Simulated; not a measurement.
A run for the program: R-CCSD(T)/aug-cc-pV(D+d)Z on PH3 (SMILES P) with ghost functions, monomers drawn apart or pushed together. Files ending in .json are basis or fitting sets from the Basis Set Exchange.

Input for the program:
```yaml
crystal:
  periodic: [false, false, false]
  atoms:
    - {symbol: P, position_ang: [-0.46283783, -0.26473773, -0.37226288]}
    - {symbol: H, position_ang: [0.86824069, 0.18492822, -0.52117935]}
    - {symbol: H, position_ang: [-0.71969000, -0.34559994, -1.76635314]}
    - {symbol: H, position_ang: [-1.00911237, 1.02969466, -0.22386167]}
basis:
  gaussian:
    orbitals: aug-cc-pV_D+d_Z.json
    ghost_atoms:
      - {symbol: N, position_ang: [0.07609715, -1.08307596, 5.16618383]}
      - {symbol: C, position_ang: [0.64727504, 0.11670151, 5.41223419]}
      - {symbol: O, position_ang: [0.87955112, 0.96163649, 4.57272596]}
      - {symbol: H, position_ang: [-0.18580985, -1.31659067, 4.21776694]}
      - {symbol: H, position_ang: [-0.08901112, -1.73990783, 5.90774709]}
      - {symbol: H, position_ang: [0.89114146, 0.26424713, 6.48008625]}
magnetization: {spin_polarized: false}
correlation: {method: ccsd_t, electrons: outside_noble_gas}
scf: {lower_state_search: off}
```

The head of its log:

```
Functional definition: HF
[...]
these checks for a lower state are left out or cut short: stability, starts, cluster_reference, orbital_swaps, neighbouring_geometries, increment
integrals: 0.37 GiB planned
1210 factors; integrals over basis functions are off by at most 1.1e-3 eV
mean field: 0.31 GiB planned
mean field evaluation 1: about -9318.6934 eV, gradient 9.7e0 eV
mean field evaluation 2: about -9318.6937 eV, gradient 9.7e0 eV
mean field evaluation 4: about -9319.2876 eV, gradient 9.4e-1 eV
mean field evaluation 8: about -9319.2951 eV, gradient 3.0e-4 eV
mean field -9319.29505714 eV, -342.4777765049 hartree, gradient 4.3e-7 eV, S^2 0.000000; 0 other end points of the search recorded, 0 dependent functions left out
5 core orbitals not correlated
reference -9319.29505714 eV, -342.4777765049 hartree; 4, 4 occupied and 146, 146 virtual orbitals, 1210 factors
```

### Question
What total energy does the run end on?

### Answer
-342.6542 hartree (reference determinant -342.4778, T1 diagnostic 0.013).
